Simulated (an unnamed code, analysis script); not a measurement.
Computed results, one entry a study.

```
! title: Magnetovolume effects in Fe
! method: PBE, PAW set soft_1; collinear runs of a cell scaled along its periodic directions, from three starts (and 3 further levels or steps)
! program: the unnamed code and analysis script 1
! settings of one run: cutoff 420 eV, 20×20×20 k-mesh, Fermi-Dirac occupations, smearing width 0.05 eV, starting moments 2.8 μB
! notes: The database entry behind the starting cell differs from later determinations by our own check (an axis about 0.7 % long against later determinations). The program’s warnings: stress SCF threshold loose. Both magnetic starts, which share one pattern of signs, end on one state at every size; other orders were not tried. Without spin the lowest energy lies at 0.88, under the magnetic state’s 0.94: moments expand the cell. The cell’s shape and the atoms were not relaxed.
! lowest run: factor 0.94, initial moments
! largest moment, initial start: 1.98 μB at 0.82 to 2.77 μB at 1.2
! gain by magnetism: 348.0 to 865.2 meV/atom
CELL_PARAMETERS angstrom
-1.44300 1.44300 1.44300
1.44300 -1.44300 1.44300
1.44300 1.44300 -1.44300
ATOMIC_POSITIONS crystal
Fe 0.00000 0.00000 0.00000
```

Wall times in the study that this comes from, which may hold more runs than are used here (unnamed code, Fe, 1 atom, cutoff 420 eV), on shared hosts:

| run | level | k-mesh | hardware | runs | wall time |
| --- | --- | --- | --- | --- | --- |
| SCF | PBE, spin-polarised | 16×16×16 | 2 threads of Arm Neoverse V1 | 1 | 3.6 s |
| SCF, from a saved state | PBE, spin-polarised | 19×19×19 | 2 threads of Arm Neoverse V1 | 1 | 2.3 s |
| SCF | PBE, spin-polarised | 20×20×20 | 1 thread of Arm Neoverse V1 | 18 | 7.7 to 12 s each |
| SCF | PBE | 20×20×20 | 1 thread of Arm Neoverse V1 | 9 | 2.4 to 3.1 s each |

Each time is that of one step. Some steps read the files of earlier runs, which need not all be listed here.

[Logs and program files are shortened in this print: banners, set-up blocks, solver, clock and traceback lines can be left out without a mark of their own.]

[Logs are printed without paths, hosts, clocks, repeated set-up lines and the standing remarks that a program may print on its own settings, such as how far it seeks lower states.]

[Hosts, paths, dates, database ids (printed as entryN), source tags and the programs' standing remarks are cut or masked in the printed files.]
